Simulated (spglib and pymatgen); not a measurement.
KLiBeF4 structure problem

A powder of KLiBeF₄ is hexagonal.

Simulated powder pattern, Co Kα, λ = 1.79026 Å (kinematic, ideal powder, no thermal factors, no anomalous dispersion; the 18 strongest lines at most, above 1 %, up to 2θ = 90°):

```tsv
2θ (°)	I/Imax (%)
23.79	24
26.72	52
34.13	78
41.83	26
43.67	55
48.69	8.7
48.86	100
49.39	38
50.33	7.4
55.05	8.9
55.53	7.4
56.72	22
66.09	6.9
66.67	7.0
71.46	13
76.39	25
78.48	6.6
86.78	8.1
```

Q: Assign Miller indices and find the cell.

A: Centring P, a = b = 5.0148 Å, c = 8.5705 Å, α = β = 90.00°, γ = 120.00°. Lines: 23.79° (1 0 -1 0), 26.72° (1 0 -1 1), 34.13° (1 0 -1 2), 41.83° (1 1 -2 0), 43.67° (1 1 -2 1), 48.69° (2 0 -2 0), 48.86° (1 1 -2 2), 49.39° (0004), 50.33° (2 0 -2 1), 55.05° (2 0 -2 2), 55.53° (1 0 -1 4), 56.72° (1 1 -2 3), 66.09° (1 2 -3 0)+(2 1 -3 0), 66.67° (1 1 -2 4), 71.46° (2 1 -3 2)+(1 2 -3 2), 76.39° (3 0 -3 0), 78.48° (1 1 -2 5), 86.78° (1 2 -3 4)+(2 1 -3 4). The structure behind the pattern has space group P6₃ (No. 173); the lines alone need not fix it.

The structure is the DFT-relaxed one (GGA, GGA+U or r2SCAN) of Materials Project entry mp-6253. (spglib and pymatgen; tolerance 0.01 Å.)
